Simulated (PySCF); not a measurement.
Vertical excitations of a molecule C₂H₆O₂Si₂ from TDA-PBE0/def2-SVPD (PySCF), as energy in eV (oscillator strength): 4.23 (0.001), 5.31 (0.001), 5.61 (0.025), 5.83 (0.032), 6.00 (0.019), 6.33 (0.012), 6.59 (0.014), 6.76 (0.070), 6.94 (0.006), 6.94 (0.031). Lowest triplet (TDA): 4.04 eV. Coordinates come from a B3LYP-D3(BJ)/def2-SVP optimisation. One conformer was computed; it need not be the lowest.

Identify the compound among the candidates.
A) C1=CO[SiH2][SiH2]O1
B) O[SiH2][Si@@H]1C=CO1
C) [SiH3]OC1=C[SiH2]O1
D) O=C1[SiH2]C(O)[SiH2]1

A, C1=CO[SiH2][SiH2]O1
